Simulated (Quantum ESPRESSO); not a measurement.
```xyz
10
Lattice="0.0000 5.3280 5.3280 5.3280 0.0000 5.3280 5.3280 5.3280 0.0000" Properties=species:S:1:pos:R:3 pbc="T T T"
K      7.9920     7.9920     7.9920
K      2.6640     2.6640     2.6640
Li     5.3280     5.3280     5.3280
La     0.0000     0.0000     0.0000
Cl     2.7592     5.3280     5.3280
Cl     7.8967     5.3280     5.3280
Cl     5.3280     2.7592     5.3280
Cl     5.3280     7.8967     5.3280
Cl     5.3280     5.3280     2.7592
Cl     5.3280     5.3280     7.8967
```
Geometry: a computed entry of the Materials Project; it was not checked against measured cells. It is K2LiLaCl6 in Fm-3m; whether this form has been observed was not checked. Stability against distortions was not tested. The run has no spin polarisation.

A lattice sum over point charges, one formal value an element (K +1, Li +1, La +3, Cl -1), with no Sternheimer factor, costs far less than a self-consistent run. Taken along the main axis of each site's self-consistent tensor, it gives:

| site | V along that axis, point charges (a.u.) |
|---|---|
| Cl (atoms 5, 6, 7, 8, 9, 10) | 0.039 |

Q: How do the values of the PAW reconstruction of the field gradient on a scalar-relativistic PBE ground state (a modified build of Quantum ESPRESSO, JTH datasets) compare?

A: 
```tsv
site	Vzz, PAW (a.u.)	PAW over point charges
Cl	0.227	5.8
```
  Cores are frozen. Against all-electron runs on small test molecules, this scheme's |Vzz| missed by −3 to −9 % on Cl.
